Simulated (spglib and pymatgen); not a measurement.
```cif
data_Cu4Li4O16V4
_chemical_formula_sum 'Li4 V4 Cu4 O16'
_space_group_name_H-M_alt 'Imma'
_space_group_IT_number 74
_space_group_name_Hall '-I 2b 2'
_cell_length_a 5.75157
_cell_length_b 6.20881
_cell_length_c 8.71915
_cell_angle_alpha 90.000
_cell_angle_beta 90.000
_cell_angle_gamma 90.000
loop_
_atom_site_label
_atom_site_type_symbol
_atom_site_symmetry_multiplicity
_atom_site_Wyckoff_symbol
_atom_site_fract_x
_atom_site_fract_y
_atom_site_fract_z
_atom_site_occupancy
Li1 Li 4 b 0.00000 0.00000 0.50000 1
V1 V 4 e 0.00000 0.25000 0.21044 1
Cu1 Cu 4 d 0.25000 0.25000 0.75000 1
O1 O 8 i 0.24732 0.25000 0.09652 1
O2 O 8 h 0.00000 0.04555 0.72789 1
```

Q: Describe the stacking of atomic layers parallel to (011) and the surface mesh of an ideal cut.

A: Surface mesh 5.752 Å × 6.076 Å, angle 118.3°, area 30.78 Å². The stacking repeats (up to a lateral shift) every 5.058 Å. Layers (atoms within 0.1 Å grouped), per mesh:

```tsv
layer	height (Å)	atoms	formal charge	gap to next (Å)
1	0.00	O	-2	0.22
2	0.22	O	-2	0.61
3	0.83	O2	-4	0.58
4	1.41	V	+5	0.20
5	1.61	Li	+1	0.20
6	1.81	V	+5	0.58
7	2.38	O2	-4	0.61
8	2.99	O	-2	0.22
9	3.21	O	-2	0.92
10	4.14	Li Cu2	+5	0.92
```

With formal charges Li +1, V +5, Cu +2, O -2: every repeat unit of whole layers carries a dipole, Tasker type III (polar); the ideal cut needs charge compensation.

The structure is the DFT-relaxed one (GGA, GGA+U or r2SCAN) of Materials Project entry mp-1105144. (spglib and pymatgen; tolerance 0.01 Å.)
